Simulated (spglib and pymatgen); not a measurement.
Space group P6₃/mmc (No. 194); a = 7.0897 Å, b = 7.0897 Å, c = 5.6934 Å, α = 90.00°, β = 90.00°, γ = 120.00°

```tsv
atom	site	symmetry	x	y	z
Er	6h	mm2	0.1669	0.3338	0.2500
Tm	2d	-6m2	0.6667	0.3333	0.2500
```

The cell is strained by -2 % along [111]; perpendicular directions and fractional coordinates are kept.

**Question.** Which space group has the crystal after this change?

**Answer.** Monoclinic, point group 2/m (order 4, from 24), Pearson symbol mS16. Geometry alone; nothing is said of energy. Sites in one of the equivalent settings:

Space group C2/c (No. 15); a = 7.004 Å, b = 12.280 Å, c = 5.649 Å, α = 90.00°, β = 91.13°, γ = 90.00°

```csv
atom,site,symmetry,x,y,z
Er,8f,1,0.2497,0.4166,0.2500
Er,4e,2,0.0000,0.1669,0.2500
Tm,4e,2,0.0000,0.6667,0.2500
```

Structure: Materials Project mp-1184192, relaxed with DFT. By spglib and pymatgen, symprec 0.01 Å.
